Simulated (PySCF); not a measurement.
Gas-phase reaction: 5 SiH2F → SiF2 + 2 Si2H5 + 3 F

Energies from PySCF, thermal terms from the rigid-rotor harmonic-oscillator model, ideal gas at 1 bar. † marks an energy on the PBE0/def2-TZVP geometry and frequencies; other levels use their own. 6-31G* has spherical d functions here. Open shells (unrestricted): SiH2F (multiplicity 2), Si2H5 (multiplicity 2), F (multiplicity 2, electronic degeneracy 6); the rest are closed-shell singlets. Spin-orbit splitting is ignored; it lowers the true energy and changes the entropy of F. SiH2F, Si2H5: computed as isolated molecules; such fragments, hydroxides, amides, oligomers or adducts are transient or little studied in the gas. The harmonic model lacks anharmonicity and excited electronic states, which grow with temperature; levels with a mode under 35 cm⁻¹ are left out. Internal rotation in Si2H5 is treated as a harmonic vibration of one conformer, which makes the entropy rough.

| level | ΔE electronic, kJ | ΔH°(298 K), kJ | ΔS°(298 K), J/K | ΔG°(1200 K), kJ |
|---|---|---|---|---|
| BLYP/def2-TZVP† | 1006 | 1003 | 73 | 890 |
| HF/6-31G* | 666 | 660 | 70 | 550 |
| M06-2X/def2-TZVP† | 1000 | 997 | 73 | 884 |
| PBE0/def2-QZVP† | 956 | 953 | 73 | 840 |
| PBE0/def2-TZVP | 944 | 940 | 73 | 827 |
| ωB97M-V/def2-TZVP† | 938 | 935 | 73 | 822 |
ΔH° is lowest at HF/6-31G* and highest at BLYP/def2-TZVP†. No reference value is set beside these.
